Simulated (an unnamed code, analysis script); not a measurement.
# Free-standing square V monolayer, spacing 3.216 Å: anisotropy constants by hand

Spin–orbit runs give the energy of a free-standing square V monolayer, spacing 3.216 Å for a few directions of the moments. Turn them into an anisotropy constant by hand, and predict a withheld direction.

Main program and level: unnamed code; PBEsol, PAW set soft_1 (files made for PBE).

## Step 1: Starting point

The cell holds 1 atom: 1 V. Cell: a = 3.216 Å, b = 3.216 Å, c = 14.000 Å, α = 90.0°, β = 90.0°, γ = 90.0°. An idealised lattice of chosen spacing, in vacuum. Vacuum lies along c.

## Step 2: One of the runs

File input.yaml:

```yaml
crystal:
  lattice:
    - [3.216, 0.0, 0.0]
    - [0.0, 3.216, 0.0]
    - [0.0, 0.0, 14.0]
  atoms:
    - { symbol: V, position: [0.0, 0.0, 0.5], spin: 3.32, spin_axis: [0.0, 0.0, 1.0] }
kpoints:
  mp_grid: { grid: [39, 39, 1] }
hamiltonian:
  xc: pbesol
  noncollinear_xc: locally_collinear
  pseudopotentials: { kind: paw_fr, paw: { folder: soft_1 }, xc_functional: pbe }
scf:
  occupations: { method: fermi_dirac, width: 0.1 }
  max_iter: 120
  convergence: { dr2_threshold: 1.0e-08 }
  lower_state_search: "off"
basis:
  ecutwfc: 420.0
magnetization:
  noncollinear: true
  spin_orbit: true
output:
  hubbard: { sites: [{ species: V, l: d }] }
```

Command:

```console
dft run input.yaml --threads 1 --pin off --max-ram 2048MiB --backend cpu --events-out ev --progress --plain --runs-dir out
```

Numbers of over 12 decimals in the logs are rounded to 6 here.

What it wrote:

```text
Engine: dft, aarch64-unknown-linux-gnu
Pseudopotentials: kind: paw_fr
Pseudopotential: V, paw, valence charge 13, recommended cutoff 420 eV (normal), soft_1/V.paw
Functional definition: PBEsol
  exchange = pbesol_x
  correlation = pbesol_c
Crystal: 1 atoms, lattice volume = 144.797 Å³
Basis set: ecut = 420 eV, 2823 PW (Γ)
[...]
--- Occupation matrices: 1 shell (Löwdin-built; ε = 2.00e-2, provisional) ---
  V0 d_3D: site group D4h (4/mmm)
  V0 d_3D spinor Tr n = 3.7395  λ = 0.000 0.000 0.013 0.014 0.019 0.577 0.717 0.732 0.780 0.887  [5× z2 0.20 E3/2g(0.60) | xy 1.00 E3/2g(1.00) | 2× xz 0.50 E1/2g(0.50) | x2-y2 1.00 E3/2g(1.00) | z2 1.00 E1/2g(1.00)]
  Tr n, λ and their labels are of the run-group-symmetrised matrices; stabiliser: 16 of 32 elements of G0×{1,Θ} (closed), max defect 2.6e-15 at τ = 4.2e-3
[key lines of the parts left out:]
SCF converged after 21 iterations
Magnetization: |M| = 3.9924 μB,  M = (+0.0000, +0.0000, +3.9924) μB
Free energy (F): -2881.453394 eV
Fermi energy:    -1.921824 eV
```

The job ended after 5.5 min (1 thread of Arm Neoverse V1, shared host; peak memory 1.4 GiB).

## Step 3: The energies

The runs differ in the direction of the moments alone; energies count from the first direction, for a cell with a net spin moment of 3.99 μB.

| moments | E on 29×29×1 (meV) | E on 39×39×1 (meV) |
| --- | --- | --- |
| normal | 0.0 | 0 |
| in plane, along a | -0.0379 | -0.0378 |
| in plane, across a | -0.0379 | -0.0378 |
| tilted by 45 degrees | ? | ? |

Wanted: E on 39×39×1 for the direction «tilted by 45 degrees».

## Step 4: The model

With one unique axis the lowest term is E = K₁ sin²θ, θ measured from the first direction. At 90° this gives K₁ = -0.0378 meV a cell, and at 45° E = K₁/2 = -0.0189 meV.

## Step 5: The dipole term that DFT leaves out

Point dipoles m on this lattice have the energy ½ C S an atom when normal to the sheet and −¼ C S in it, with C = μ₀m²/4π and S = Σ 1/r³ = 9.034/a³. With μ₀μB²/4π = 0.05368 meV Å³, m = 3.99 μB and a = 3.216 Å, the plane is favoured by ¾ × 0.05368 × 3.99² × 9.034/3.216³ = 0.174 meV.

## Step 6: Results

```json
{
  "K₁": "-0.0378 meV a cell",
  "predicted": "-0.0189 meV",
  "computed": "-0.0189 meV",
  "dipole term, in favour of the plane": "0.174 meV"
}
```

**Reading.** The model predicts -0.0189 meV, and the run gave -0.0189 meV. With a second term K₂ sin⁴θ the two angles give K₂ = 4 (E(90°)/2 − E(45°)) = 0 meV. From the coarser mesh to the finer, E(in plane, along a) goes from -0.0379 to -0.0378 meV; over all meshes run it spans -0.039 to -0.038 meV. With the dipole term E(in plane) − E(normal) becomes -0.212 meV, so the moments prefer the plane. These are free energies at a smearing of 0.1 eV; extrapolated to zero smearing, E(in plane, along a) is -0.0130 meV in place of -0.0378. All of this holds for the ferromagnetic order; whether the real compound orders so is not tested. Energies are free energies at a smearing of 0.1 eV, and with partly filled levels differences shift, at times strongly, as the smearing goes to zero. The cell was taken as built, with atoms unrelaxed. In doubt: the program's search for lower states was switched off, so a lower magnetic state than those reached may exist.

[Logs and program files are shortened in this print: banners, set-up blocks, solver, clock and traceback lines can be left out without a mark of their own.]

[Logs are printed without paths, hosts, clocks, repeated set-up lines and the standing remarks that a program may print on its own settings, such as how far it seeks lower states.]

[Hosts, paths, dates, database ids (printed as entryN), source tags and the programs' standing remarks are cut or masked in the printed files.]
